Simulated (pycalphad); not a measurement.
An equivalent pycalphad script:

```python
from pycalphad import Database, equilibrium, calculate, variables as v
import numpy as np
db = Database('COST507.tdb')
comps = ['AL', 'MN', 'FE', 'VA']
phases = ['AL11MN4', 'AL12MN', 'AL13FE4', 'AL2FE', 'AL4MN', 'AL5FE2', 'AL5FE4', 'AL6MN', 'AL8MN5_D810', 'BCC_B2', 'CBCC_A12', 'CUB_A13', 'FCC_A1', 'HCP_A3', 'LIQUID']
eq = equilibrium(db, comps, phases, {v.X('MN'): 0.0021, v.X('FE'): 0.0038, v.T: np.arange(1850, 499, -25), v.P: 101325, v.N: 1}, output=['HM', 'SM'])
```

Computed with pycalphad from the COST 507 light-alloy database (1999), at 1 atm. The database dates from 1999; later assessments differ in places, in temperatures and in the compounds included. Phase fractions are per mole of atoms. Diffusion is slow at the low end, where real alloys seldom reach equilibrium.

Results at three of the temperatures:

```
T = 1375.00 K, P = 101325 Pa, N = 1 mol of atoms
G = -73020 J/mol, H = 42403 J/mol, S = 83.94 J/(mol K)  (SER reference)
chemical potentials (J/mol): Al -72350, Mn -177227, Fe -190626
phase             fraction      x(Al)      x(Mn)      x(Fe)
LIQUID              1.0000     0.9941     0.0021     0.0038
```

```
T = 1350.00 K, P = 101325 Pa, N = 1 mol of atoms
G = -70928 J/mol, H = 41608 J/mol, S = 83.36 J/(mol K)  (SER reference)
chemical potentials (J/mol): Al -70263, Mn -174359, Fe -187928
phase             fraction      x(Al)      x(Mn)      x(Fe)
LIQUID              1.0000     0.9941     0.0021     0.0038
```

```
T = 1300.00 K, P = 101325 Pa, N = 1 mol of atoms
G = -66790 J/mol, H = 40018 J/mol, S = 82.16 J/(mol K)  (SER reference)
chemical potentials (J/mol): Al -66132, Mn -168686, Fe -182584
phase             fraction      x(Al)      x(Mn)      x(Fe)
LIQUID              1.0000     0.9941     0.0021     0.0038
```

Changes of the phase set, refined by bisection:

```json
[
 {"T (°C)": "657.2", "phases above": "liquid", "phases below": "fcc + liquid"},
 {"T (°C)": "654.4", "phases above": "fcc + liquid", "phases below": "AL13FE4 + fcc"},
 {"T (°C)": "642.1", "phases above": "AL13FE4 + fcc", "phases below": "AL13FE4 + AL6MN + fcc"},
 {"T (°C)": "387.8", "phases above": "AL13FE4 + AL6MN + fcc", "phases below": "AL6MN + fcc"}
]
```

Database names, with the compositions (at.%) that they take in these runs: AL13FE4: Al 76 Fe 21 Mn 1; AL6MN: Al 86 Fe 8 Mn 5.
